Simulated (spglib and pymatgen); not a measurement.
```
CELL_PARAMETERS angstrom
     -2.05892     2.05892     5.07970
      2.05892    -2.05892     5.07970
      2.05892     2.05892    -5.07970
ATOMIC_POSITIONS crystal
  Ca 0.00000 0.00000 0.00000
  Cu 0.25000 0.75000 0.50000
  Cu 0.75000 0.25000 0.50000
  Ge 0.37740 0.37740 0.00000
  Ge 0.62260 0.62260 0.00000
```

Task: Compute the reciprocal basis b1, b2, b3 (a_i·b_j = 2π δ_ij).

Result: rows in 1/Å:
```
0.0000  1.5258  0.6185
1.5258  0.0000  0.6185
1.5258  1.5258  0.0000
```

Zone volume 2.880 Å⁻³.

Task: How many irreducible k-points remain of a Γ-centred 12×12×12 mesh, with time reversal?

Result: 163 of 1728.

The structure is the DFT-relaxed one (GGA, GGA+U or r2SCAN) of Materials Project entry mp-4441. (spglib and pymatgen; tolerance 0.01 Å.)
